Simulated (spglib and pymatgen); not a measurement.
# K2CuF4: a form to analyse

This cell was written in a non-standard basis with a shifted origin.

```cif
data_Cu4F16K8
_chemical_formula_sum 'Cu4 F16 K8'
_space_group_name_H-M_alt 'P 1'
_space_group_IT_number 1
_cell_length_a 15.67269
_cell_length_b 25.38603
_cell_length_c 26.04340
_cell_angle_alpha 12.901
_cell_angle_beta 156.019
_cell_angle_gamma 144.084
loop_
_space_group_symop_operation_xyz
  'x, y, z'
loop_
_atom_site_label
_atom_site_type_symbol
_atom_site_fract_x
_atom_site_fract_y
_atom_site_fract_z
_atom_site_occupancy
Cu1 Cu 0.64034 0.20789 0.51350 1
Cu2 Cu 0.64034 0.70789 0.51350 1
Cu3 Cu 0.64034 0.95789 0.01350 1
Cu4 Cu 0.64034 0.45789 0.01350 1
F1 F 0.10394 0.26249 0.94070 1
F2 F 0.64034 0.13119 0.51350 1
F3 F 0.10394 0.22609 0.47710 1
F4 F 0.17674 0.93969 0.04990 1
F5 F 0.17674 0.68969 0.54990 1
F6 F 0.64034 0.88119 0.01350 1
F7 F 0.64034 0.78459 0.51350 1
F8 F 0.64034 0.28459 0.51350 1
F9 F 0.10394 0.51249 0.44070 1
F10 F 0.17674 0.65329 0.08630 1
F11 F 0.64034 0.63119 0.51350 1
F12 F 0.17674 0.90329 0.58630 1
F13 F 0.64034 0.03459 0.01350 1
F14 F 0.64034 0.38119 0.01350 1
F15 F 0.10394 0.47609 0.97710 1
F16 F 0.64034 0.53459 0.01350 1
K1 K 0.64034 0.27885 0.01350 1
K2 K 0.64034 0.77885 0.01350 1
K3 K 0.64034 0.88693 0.51350 1
K4 K 0.64034 0.13693 0.01350 1
K5 K 0.64034 0.38693 0.51350 1
K6 K 0.64034 0.63693 0.01350 1
K7 K 0.64034 0.52885 0.51350 1
K8 K 0.64034 0.02885 0.51350 1
```

Q: Determine the space group and list the independent atoms.

A: Tetragonal, point group 4/mmm, Pearson symbol tI56; the primitive cell holds 28 atoms. Sites, in one of the equivalent choices of origin:

Space group I4₁/acd, origin choice 1 (No. 142); a = b = 5.8145 Å, c = 25.3860 Å, α = β = γ = 90.00°

```csv
atom,site,symmetry,x,y,z
K,16d,2..,0.0000,0.0000,0.0710
Cu,8b,2.22,0.0000,0.0000,0.2500
F,16f,..2,0.2318,0.2318,0.2500
F,16d,2..,0.0000,0.0000,0.1733
```

Coordinates from mp-2865 of the Materials Project (computed, not measured). By spglib and pymatgen, symprec 0.01 Å.
